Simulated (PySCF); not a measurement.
Gas-phase reaction: InH₂Cl + Br₂ = InCl + 2 HBr

Method: PySCF energies plus ideal-gas RRHO corrections (1 bar). † marks an energy on the PBE0/def2-TZVP geometry and frequencies. MP2 freezes the core. All species are closed-shell singlets. In: scalar-relativistic def2 core potential, no spin-orbit coupling. Br: all electrons, no relativistic terms. InH₂Cl: computed as isolated molecules; such fragments, hydroxides, amides, oligomers or adducts are transient or little studied in the gas. MP2 isn't extrapolated to the basis-set limit; its ΔH°(298 K) is -186.5 kJ in def2-SVP and -195.2 kJ in def2-TZVPP. The harmonic model lacks anharmonicity and excited electronic states, which grow with temperature; levels with a mode under 35 cm⁻¹ are left out.

ΔH° and ΔS° at 298 K: BLYP/def2-TZVP† -193 kJ, 124 J/K; HF/def2-TZVP† -183 kJ, 124 J/K; M06-2X/def2-TZVP† -167 kJ, 124 J/K; MP2/def2-SVP† -186 kJ, 124 J/K; PBE/def2-TZVP† -171 kJ, 124 J/K.

Task: With the heat capacities included, give log10 K (1 bar) at 500, 1000, 1400, 1600, 2000 K from BLYP/def2-TZVP†, HF/def2-TZVP†, M06-2X/def2-TZVP†, MP2/def2-SVP†, PBE/def2-TZVP†.

Result: 
```json
[
 {"T (K)": "500", "BLYP/def2-TZVP†": "26.7", "HF/def2-TZVP†": "25.6", "M06-2X/def2-TZVP†": "23.9", "MP2/def2-SVP†": "26.0", "PBE/def2-TZVP†": "24.3"},
 {"T (K)": "1000", "BLYP/def2-TZVP†": "16.5", "HF/def2-TZVP†": "15.9", "M06-2X/def2-TZVP†": "15.1", "MP2/def2-SVP†": "16.1", "PBE/def2-TZVP†": "15.3"},
 {"T (K)": "1400", "BLYP/def2-TZVP†": "13.5", "HF/def2-TZVP†": "13.1", "M06-2X/def2-TZVP†": "12.5", "MP2/def2-SVP†": "13.2", "PBE/def2-TZVP†": "12.7"},
 {"T (K)": "1600", "BLYP/def2-TZVP†": "12.5", "HF/def2-TZVP†": "12.2", "M06-2X/def2-TZVP†": "11.7", "MP2/def2-SVP†": "12.3", "PBE/def2-TZVP†": "11.8"},
 {"T (K)": "2000", "BLYP/def2-TZVP†": "11.2", "HF/def2-TZVP†": "10.9", "M06-2X/def2-TZVP†": "10.5", "MP2/def2-SVP†": "11.0", "PBE/def2-TZVP†": "10.6"}
]
```
